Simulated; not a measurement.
# SiPb2 (model cell, started as antifluorite): phonons and vibrational spectra

Aim: the phonons of SiPb2 (model cell, started as antifluorite) at a cell relaxed beforehand at this level. After the zone centre comes a 4×4×4 q mesh on a 12×12×12 k mesh.

Program: an electronic-structure code. Level of theory: DFT PBEsol, scalar-relativistic, plane waves, PAW. Results are calculated unless marked as measured.

The structure was built from a prototype and need not be the compound's stable phase.

### Step 1. Set-up

The structure is cubic, space group Fm-3m (No. 225). Conventional cell: a = 6.988 Å, b = 6.988 Å, c = 6.988 Å, α = 90.00°, β = 90.00°, γ = 90.00°. Si has 8 Pb at 3.03 Å nearest. Nearest to Pb lie 4 Si at 3.03 Å. Farther neighbours are not listed.

### Step 2. Zone-centre response

The cell comes from relaxations at this level that are not shown. The zone centre comes first: it holds the modes that light can see, as far as symmetry allows. No field response is asked, since the mesh shows no gap.

input.yaml reads:

```yaml
crystal:
  lattice:
    - [0.0, 3.4938411019, 3.4938411019]
    - [3.4938411019, 0.0, 3.4938411019]
    - [3.4938411019, 3.4938411019, 0.0]
  atoms:
    - { symbol: Si, position: [0.0, 0.0, 0.0] }
    - { symbol: Pb, position: [0.25, 0.25, 0.25] }
    - { symbol: Pb, position: [0.75, 0.75, 0.75] }
kpoints:
  mp_grid: { grid: [12, 12, 12] }
hamiltonian:
  xc: pbesol
scf:
  occupations: { method: methfessel_paxton, width: 0.15 }
output:
  eigenvalues: true
phonons:
  method: dfpt
```

On the command line:

```bash
dft run input.yaml --threads 4 --pin off --max-ram 7168MiB --backend cpu --events-out ev --progress --plain --runs-dir out
```

Numbers of over 12 decimals in the logs are rounded to 6 here.

Log:

```text
zone centre: on kpoints.mp_grid the ground state, and the responses unless they are solved on pairs of k-points, stand on 163 of the mesh's 1728 k-points, reduced under 8 symmetry operations, with k and −k counted as one. Each operation leaves every solved displacement unchanged or reverses it
Engine: dft, aarch64-unknown-linux-gnu
Pseudopotentials: kind: paw
Pseudopotential: Si, paw, valence charge 4, recommended cutoff 420 eV (normal), Si.paw
Pseudopotential: Pb, paw, valence charge 14, recommended cutoff 420 eV (normal), Pb.paw
Functional definition: PBEsol
  exchange = pbesol_x
  correlation = pbesol_c
Crystal: 3 atoms, lattice volume = 85.298 Å³
Basis set: ecut = 420 eV, 1687 PW (Γ), exchange–correlation on 72×72×72 points (8 copies of the dense FFT grid, shifted against one another)
Bands: 20, of which v1, the nominal top of the filled ones, is band 16 counted from 1 (15 counted from 0)
Symmetry: 48 space group operations
k-points: 163 of 1728 (irreducible under 8 space group operations, time reversal used)
Non-local potential: Si, projectors of the file, l = 0: 2, l = 1: 2, l = 2: 2
Non-local potential: Pb, projectors of the file, l = 0: 2, l = 1: 2, l = 2: 2, l = 3: 2
PAW form: soft (Blöchl's): semilocal exchange-correlation on the pseudo side does not see the compensation charge
PAW frozen core: Si, regenerated for the run's functional, and the local potential with it (the file was generated under x = pbe(κ = 0.804, μ = 0.219515), c = pbe(β = 0.066725))
PAW frozen core: Pb, regenerated for the run's functional, and the local potential with it (the file was generated under x = pbe(κ = 0.804, μ = 0.219515), c = pbe(β = 0.066725))
PAW one-centre angular grid: Si, 110 points (default); XC on 64 Gauss nodes
PAW one-centre angular grid: Pb, 590 points (default); XC on 64 Gauss nodes
Initial density: superposition of atomic densities (neutral atoms: chi_scale 0, normalization atom), corrected by the library's trained network
Initial wavefunctions: pseudopotential atomic-orbital guess
Functional: x = pbesol(κ = 0.804, μ = 0.123457), c = pbesol(β = 0.046)
SCF iter   1: F=—  HF=-24130.430764 eV  |F-HF|=—  |Δ(HF+E_count)|=         —  Δρ=2.06e-3  dr2=6.92e-3  ethr=1.77e-3  ⟨swp⟩=5.9  Hψ=16103  notcnv=0
preconditioner: auto → LDOS  [metal: Δε(μ)=0.057 eV  Ē_g=14.801 eV  σ=0.150 eV  W_gap=0.31  n_scr=14 (ndim 8)  ℏωp=22.7 eV  f_vac=0.020  D(μ)=1.33/eV (n_scr^D=8)  β→1.0]
SCF iter   2: F=—  HF=-24130.426898 eV  |F-HF|=—  |Δ(HF+E_count)|=   3.87e-3  S|Δr|=    0.00e0  Δρ=4.27e-4  dr2=1.19e-4  ethr=2.16e-5  ⟨swp⟩=2.9  Hψ=7190  notcnv=0
SCF iter   3: F=—  HF=-24130.426898 eV  |F-HF|=—  |Δ(HF+E_count)|=   2.34e-7  S|Δr|=    0.00e0  Δρ=1.71e-4  dr2=2.24e-5  ethr=3.72e-7  ⟨swp⟩=2.0  Hψ=5884  notcnv=0
SCF iter   4: F=—  HF=-24130.426888 eV  |F-HF|=—  |Δ(HF+E_count)|=   1.00e-5  S|Δr|=    0.00e0  Δρ=2.75e-5  dr2=1.24e-6  ethr=7.01e-8  ⟨swp⟩=2.0  Hψ=5670  notcnv=0
SCF iter   5: F=—  HF=-24130.426888 eV  |F-HF|=—  |Δ(HF+E_count)|=   5.82e-7  S|Δr|=    0.00e0  Δρ=7.77e-6  dr2=5.60e-8  ethr=3.88e-9  ⟨swp⟩=2.0  Hψ=3864  notcnv=0
SCF iter   6: F=—  HF=-24130.426888 eV  |F-HF|=—  |Δ(HF+E_count)|=   1.38e-8  S|Δr|=    0.00e0  Δρ=8.01e-7  dr2=6.49e-10  ethr=1.75e-10  ⟨swp⟩=2.1  Hψ=5816  notcnv=0
SCF iter   7: F=-24130.426888 eV  HF=-24130.426888 eV  |F-HF|=0.00e0  |Δ(HF+E_count)|=  7.28e-11  S|Δr|=    0.00e0  Δρ=4.82e-8  dr2=2.53e-12  ethr=1.00e-12  ⟨swp⟩=6.0  Hψ=21473  notcnv=0
SCF 1 converged in 7 iterations: F = -24130.426888 eV  dr2 = 2.53e-12
  greatest PAW one-centre occupation: 0.978 electrons in one spin orbital (limit 2), on the Pb atom at site 2 (counted from 0), in its partial waves of l = 2
DFPT response loops at Γ: preconditioner auto → Kerker (q_TF=auto, 2.317 Å⁻¹) (partly filled bands, converged f_vac=0.015); β = 1.00, the filter's whole step (`scf.mixing.beta` (0.50) is not read by the response loops under this deck's `scf.mixing.preconditioner`; to damp them name `kerker` or `kerker_dos`, under which they read `scf.mixing.beta`, and type it under 1.00, their step now; both keys bind the ground state too); Broyden in place of MSR1
SCF converged after 7 iterations
Stability not checked: this state was not tested for a lower state beside it, because cold or Methfessel-Paxton smearing, or corrected tetrahedra, fill the levels in a way that the test cannot read (fill_not_monotonic; see scf.lower_state_search)
Free energy (F): -24130.426888 eV
Harris-Foulkes:  -24130.426888 eV  (|F-HF|=0.00e0)
Internal energy: -24130.427566 eV  (E = F + TS)
E sigma→0 (E₀):  -24130.427058 eV
Entropy (-TS):   0.000678 eV (0.226 meV/atom)
Fermi energy:    8.956841 eV
--- Per-component energies (eV) ---
  E_band       = -110.343828
  E_kinetic    = 616.656522
  E_local      = -2372.396981  (includes V_loc(G=0)·N_el)
  E_nonlocal   = 729.655920
  E_hartree    = 950.120591
  E_xc         = -492.297166
  E_vxc        = -311.693996  (∫ρ·V_xc dr)
  E_paw        = -21009.676764  (= ΣΔE_a)
  E_vpaw       = -672.806650  (= ΣTr[D̂ρ^β])
  E_aug_tail   = 0.000099  (compensation charges beyond the density's cutoff)
  E_ewald      = -2552.645582
  E_core_change = 0.155794  (= ΣΔE_core)
  E_smearing   = 0.000678  (= −TS)
  E_closure    = 0.000000  (closes the sum)
  Σ components = -24130.426888   (vs F -24130.426888, Δ=0.00e0)
--- Band table (eV; the first three rows and the last of 163) ---
  k-point 0: bands = [... 12 lower, 5.5299, 8.0198, 8.0198, 8.0198, 8.2529, 8.2529, 8.2529, 12.9532]
  k-point 1: bands = [... 12 lower, 5.2976, 7.6212, 7.7475, 7.7475, 8.5483, 8.5483, 9.1614, 12.7053]
  k-point 2: bands = [... 12 lower, 4.7785, 7.4451, 7.4451, 7.6967, 8.8818, 8.8818, 10.3130, 12.4561]
  k-point 162: bands = [... 12 lower, 1.2278, 4.7245, 8.0695, 8.0695, 9.7193, 11.1284, 13.5781, 13.9663]
--- Phonons (Γ-DFPT): 2 representative perturbations + reference, on 163 of 1728 k-points (Σ response iterations 6) ---
  k mesh reduced under 8 symmetry operations, with k and −k counted as one. Each operation leaves every solved displacement unchanged or reverses it
  ASR residual: 1.633e-5 → 0.000e0 eV/Å²; symmetrization residual: 2.992e-6 eV/Å²
  ASR residual per site (eV/Å²): 1.63e-5 8.70e-6 8.70e-6
  Γ frequencies (cm⁻¹): 0.00 0.00 0.00 72.95 72.95 72.95 170.08 170.08 170.08
  non-analytic LO–TO correction: not included (Born effective charges unavailable; polar crystals: no LO–TO splitting at Γ)
```

Wall time 27 s (4 threads of Arm Neoverse V1, shared host); peak memory 1.2 GiB.

This step gave:

* volume per atom: 28.43 Å³
* gap on the k-mesh: 0 eV
* sum-rule residual before enforcement: 1.63e-5 eV/Å²
* point group: m-3m
* highest optical mode at the zone centre (no LO-TO term): 170.1 cm⁻¹
* lowest optical zone-centre mode: 72.95 cm⁻¹

Patterns of degenerate modes are one choice out of their space. The modes at Γ (shares of kinetic energy by element, %):

```csv
mode,frequency (cm⁻¹),symmetry,Si %,Pb %
1,0.0,acoustic,6,94
2,0.0,acoustic,6,94
3,0.0,acoustic,6,94
4,73.0,T2g,0,100
5,73.0,T2g,0,100
6,73.0,T2g,0,100
7,170.1,T1u,94,6
8,170.1,T1u,94,6
9,170.1,T1u,94,6
```

Displacements in mode 4 (73.0 cm⁻¹), the largest set to 1:
```
Si1  0.00  0.00  0.00
Pb2 -0.56  1.00  0.35
Pb3  0.56 -1.00 -0.35
```

Displacements in mode 7 (170.1 cm⁻¹), the largest set to 1:
```
Si1  0.00  1.00  0.74
Pb2  0.00 -0.07 -0.05
Pb3  0.00 -0.07 -0.05
```

Before it was imposed, the acoustic sum rule was missed by 1.6e-5 eV/Å². Small misses are needed for a sound result but don't prove that mesh and cutoff are converged. The lowest optical mode is real, 73.0 cm⁻¹.

### Step 3. Phonons on a q mesh

Stability and thermal properties need the whole zone. Linear response on a 4×4×4 q mesh gives force constants as far as a supercell of that size would.

input.yaml: that of step 2 with these lines changed.

```diff
@@ -19 +19,8 @@
   method: dfpt
+  qmesh: [4, 4, 4]
+  temperatures: { t_max: 1000, t_step: 50 }
+  qpath:
+    path:
+      - [[0.0, 0.0, 0.0], [0.5, 0.0, 0.5], [0.625, 0.25, 0.625]]
+      - [[0.375, 0.375, 0.75], [0.0, 0.0, 0.0], [0.5, 0.5, 0.5], [0.5, 0.25, 0.75], [0.5, 0.0, 0.5]]
+    npoints: 10
```

Log:

```text
Warning: phonons: the dynamical matrix that this run interpolates holds no multipole term above the dipole-dipole one, and a site of this crystal is no centre of inversion, so its interpolated transverse optical and acoustic branches and sound speeds can stay off near Gamma, and the density of states and the thermodynamics with them. What a run solves at a wave vector of phonons.qpoints, Gamma apart, where the deck admits one, is free of this, and under fd what a larger phonons.supercell samples
[...]
Crystal: 3 atoms, lattice volume = 85.298 Å³
Basis set: ecut = 420 eV, 1687 PW (Γ), exchange–correlation on 72×72×72 points (8 copies of the dense FFT grid, shifted against one another)
Bands: 20, of which v1, the nominal top of the filled ones, is band 16 counted from 1 (15 counted from 0)
Symmetry: 48 space group operations
k-points: 72 of 1728
[...]
SCF iter   1: F=—  HF=-24130.430759 eV  |F-HF|=—  |Δ(HF+E_count)|=         —  Δρ=2.06e-3  dr2=6.94e-3  ethr=1.77e-3  ⟨swp⟩=5.9  Hψ=7096  notcnv=0
[...]
SCF iter   7: F=-24130.426888 eV  HF=-24130.426888 eV  |F-HF|=0.00e0  |Δ(HF+E_count)|=  5.82e-11  S|Δr|=    0.00e0  Δρ=5.00e-8  dr2=2.72e-12  ethr=1.00e-12  ⟨swp⟩=6.1  Hψ=9445  notcnv=0
SCF 1 converged in 7 iterations: F = -24130.426888 eV  dr2 = 2.72e-12
[...]
iter 1 solved again at ethr=2.29e-7 eV; its pass at ethr=3.10e-3 eV (dr2=7.34e-5 eV) is discarded
SCF iter   1: F=—  HF=-24130.426888 eV  |F-HF|=—  |Δ(HF+E_count)|=         —  Δρ=5.65e-7  dr2=1.77e-10  ethr=2.29e-7  ⟨swp⟩=3.2  Hψ=11576  notcnv=0
eigensolver tolerance schedule: the retry pair's looser diagonalisation over-reported the residual by 414531.30 of it (diagonalisation noise at an unbounded share of the residual, at the tolerance the schedule requests for it); recorded, not acted on — ethr = c·dr2/N_el stays at c = 1.0e-1
[...]
SCF iter   2: F=—  HF=-24130.426888 eV  |F-HF|=—  |Δ(HF+E_count)|=   8.50e-7  S|Δr|=    0.00e0  Δρ=9.23e-7  dr2=5.26e-10  ethr=1.00e-12  ⟨swp⟩=4.0  Hψ=4457  notcnv=0
[...]
SCF iter   5: F=-24130.426888 eV  HF=-24130.426888 eV  |F-HF|=1.46e-11  |Δ(HF+E_count)|=  1.09e-11  S|Δr|=    0.00e0  Δρ=2.41e-8  dr2=2.87e-13  ethr=1.00e-12  ⟨swp⟩=4.0  Hψ=4365  notcnv=0
SCF 2 converged in 5 iterations: F = -24130.426888 eV  dr2 = 2.87e-13
phonons: the bands overlap, so this run is a metal and interpolates without the dipole-dipole term. If the crystal is really an insulator or semiconductor, its LO-TO splitting is missing
NSCF: frozen V_eff on 72 k-points
[...]
DFPT response loops at q = (0, 0, 0) (fractional): preconditioner auto → Kerker (q_TF=auto, 2.317 Å⁻¹) (partly filled bands, converged f_vac=0.015); β = 1.00, the filter's whole step (`scf.mixing.beta` (0.50) is not read by the response loops under this deck's `scf.mixing.preconditioner`; to damp them name `kerker` or `kerker_dos`, under which they read `scf.mixing.beta`, and type it under 1.00, their step now; both keys bind the ground state too); Broyden in place of MSR1
[...]
phonons.qmesh, q = [0.0000, 0.2500, -0.5000]: its response loops start from zero, take more passes and end by a threshold: the memory limit or budget leaves too little room for the subspace of the ground state's own states beside the solves, or none could be made (phonons.method)
[...]
SCF converged after 7 iterations
[...]
Free energy (F): -24130.426888 eV
[...]
Internal energy: -24130.427566 eV  (E = F + TS)
E sigma→0 (E₀):  -24130.427058 eV
Entropy (-TS):   0.000678 eV (0.226 meV/atom)
Fermi energy:    8.956841 eV
[...]
--- Band table (eV; the first three rows and the last of 72) ---
  k-point 0: bands = [... 12 lower, 5.5299, 8.0198, 8.0198, 8.0198, 8.2529, 8.2529, 8.2529, 12.9532]
  k-point 1: bands = [... 12 lower, 5.2976, 7.6212, 7.7475, 7.7475, 8.5483, 8.5483, 9.1614, 12.7053]
  k-point 2: bands = [... 12 lower, 4.7785, 7.4451, 7.4451, 7.6967, 8.8818, 8.8818, 10.3130, 12.4561]
  k-point 71: bands = [... 12 lower, 1.2278, 4.7245, 8.0695, 8.0695, 9.7193, 11.1284, 13.5781, 13.9663]
--- Phonons (Γ-DFPT): 2 representative perturbations + reference (Σ response iterations 6) ---
  ASR residual: 1.818e-5 → 0.000e0 eV/Å²; symmetrization residual: 2.996e-6 eV/Å²
  ASR residual per site (eV/Å²): 1.82e-5 3.77e-6 3.77e-6
  Γ frequencies (cm⁻¹): 0.00 0.00 0.00 72.95 72.95 72.95 170.08 170.08 170.08
--- Phonons (arbitrary-q DFPT): 8 irreducible q on the 4×4×4 mesh ---
  q = [0.0000, 0.0000, 0.0000] (star 1, of the zone-centre solve; hermiticity 2.14e-6, symmetrization 7.76e-12): -0.00 0.00 0.00 72.95 72.95 72.95 170.08 170.08 170.08
  q = [0.0000, 0.0000, 0.2500] (star 8, 2 solved perturbations on 936 of 1728 k-point pairs; hermiticity 3.91e-6, symmetrization 4.21e-12): 18.40 18.40 44.57 66.10 69.98 69.98 162.77 162.77 180.25
[...]
q = [0.0000, 0.2500, 0.2500] (star 6, 4 solved perturbations in 1608 linear systems a pass and spin channel, the states on 510 of 1728 k-point pairs; hermiticity 2.78e-6, symmetrization 3.80e-12): 17.03 17.03 55.87 63.68 69.67 69.67 151.56 151.56 166.22
[...]
sum rule: each row above includes the acoustic sum rule's correction from the zone centre's row sums; it moved no ω² by more than (0.42 cm⁻¹)²
  mesh force constants: q→R imaginary residual 4.30e-18; ASR residual 1.818e-5 → 0.000e0 eV/Å²; symmetrization residual 8.882e-16 eV/Å²
  interpolated dispersion: 62 rows × 9 modes
  density of states and harmonic sums: on the 16×16×16 q-mesh, interpolated from the force constants of a 4×4×4 supercell (no non-analytic term)
  largest difference from the sums on the solved wave vectors: F 1.76e-2 eV, S 2.16e-5 and C_V 3.98e-6 eV/K
  zero-point energy: 0.049774 eV/cell   skipped modes (ω ≤ 0): 3   left out of the sums: 8.14e-5 of the cell's modes: C_V's classical limit lies that fraction below 3 k_B per atom; for a crystal, a wire or a layer, F and S can be off by more, and a phonons.interpolated_qmesh denser along its periods is the remedy for the sampling
```

Run time: 20 min. Hardware: 4 threads; peak memory 5.3 GiB.

This step gave:

```yaml
sum_rule_residual_before_enforcement: 1.82e-5 eV/Å²
lowest_frequency_on_the_path: 0 cm⁻¹
highest_frequency_on_the_path_or_at_a_solved_wavevector: 186.8 cm⁻¹
mean_frequency: 89.2 cm⁻¹
debye_temperature_second_moment: 197 K
logarithmic_mean_frequency: 71.1 cm⁻¹
lowest_mode_on_the_q_mesh_acoustic_modes_at_gamma_apart: 17.03 cm⁻¹
zero_point_energy_per_atom: 16.59 meV
heat_capacity_at_300_k: 24.42 J/(mol atoms K)
vibrational_entropy_at_300_k: 52.03 J/(mol atoms K)
edges_of_the_widest_gap_between_branches_on_path_and_mesh: 82.2, 150.2 cm⁻¹
```

Frequencies (cm⁻¹) solved at each irreducible wavevector; negative means imaginary. Frequencies by wavevector, by row:

```csv
q in reciprocal lattice units,star,mode 1,mode 2,mode 3,mode 4,mode 5,mode 6,mode 7,mode 8,mode 9
0 0 0,1,0,0,0,73,73,73,170.1,170.1,170.1
0 0 0.25,8,18.4,18.4,44.6,66.1,70,70,162.8,162.8,180.2
0 0 -0.5,4,36.3,36.3,57,59.2,59.2,61,154.9,154.9,173.8
0 0.25 0.25,6,17,17,55.9,63.7,69.7,69.7,151.6,151.6,166.2
0 0.25 -0.5,24,31.3,38.2,46.6,57.1,60.6,72,163.3,169,173.8
0 0.25 -0.25,12,20.4,33.7,53.1,61,64.9,68.1,167.9,168.1,181.7
0 -0.5 -0.5,3,41.4,42.4,42.4,58.2,58.2,82.2,151.4,151.4,186.8
0.25 -0.5 -0.25,6,37.4,41.6,46.2,46.2,52.7,79.2,153.5,169.1,169.1
```

Interpolated from a 4×4×4 q mesh. The phonon branches at the labelled points (cm⁻¹):

```csv
point,branch 1,branch 2,branch 3,branch 4,branch 5,branch 6,branch 7,branch 8,branch 9
Γ,0,0,0,73,73,73,170,170,170
halfway,17,17,56,64,70,70,152,152,166
X,41,42,42,58,58,82,151,151,187
halfway,40,42,44,56,57,80,155,156,183
U,37,40,48,49,57,78,162,164,179
jump to K,37,40,48,49,57,78,162,164,179
halfway,15,25,55,61,68,69,163,171,175
Γ,0,0,0,73,73,73,170,170,170
halfway,18,18,45,66,70,70,163,163,180
L,36,36,57,59,59,61,155,155,174
halfway,31,40,46,55,60,72,165,170,175
W,37,42,46,46,53,79,154,169,169
halfway,39,43,44,53,56,80,154,161,179
X,41,42,42,58,58,82,151,151,187
```

The phonon branches as a text plot (rows in cm⁻¹):

```
    183 |         ******** *****            ***               ***
    175 |        *        *     *****    ***   **********   **
    167 |********         ******************         ********
    160 |   *          ****     ****        ***** ***  **    **
    152 |    ***********                         *       ********
    144 |
    136 |
    128 |
    121 |
    113 |
    105 |
     97 |
     90 |
     82 |           ******                               ********
     74 |******  ***      ***    ***********          ***
     66 |    *****           *******       *****   ***
     58 |      ** ***************             ***********    ****
     51 |    **  ***    **** **  *           **    *** *******
     43 |           *********               *         ***********
     35 |   *     **     *** **   **      **   ******* *******
     27 |  *     *          *  **   *         *      **
     19 |      **            *** *       *  **
     12 | * ***                 ******  * **
      4 |***                        ******
         Γ           X  U|K            Γ         L        W     X
```

The phonon density of states has structure finer than the step of the table below, so its rows give means over 10 cm⁻¹, whole bins alone (the curve runs from 1 to 187 cm⁻¹). Peaks (cm⁻¹: height): 41.0: 0.121, 61.0: 0.219, 67.0: 0.132, 163.0: 0.188, 175.0: 0.120.

Tetrahedra on a 16×16×16 mesh, mean over bins of 2 cm-1. Interpolated from a 4×4×4 q mesh. The phonon density of states by wavenumber; means over each step:

```csv
wavenumber (cm⁻¹),phonon density of states (1/cm⁻¹/cell)
10,0.0143
20,0.0394
30,0.0782
40,0.0959
50,0.0810
60,0.160
70,0.105
80,0.0250
90,0
100,0
110,0
120,0
130,0
140,0
150,0.0126
160,0.117
170,0.114
180,0.0569
```

(Continued in part 2 of 2.)

[Logs are printed without paths, hosts, clocks, repeated set-up lines and the standing remarks that a program may print on its own settings, such as how far it seeks lower states.]

[Hosts, paths, dates, database ids (printed as entryN), source tags and the programs' standing remarks are cut or masked in the printed files.]
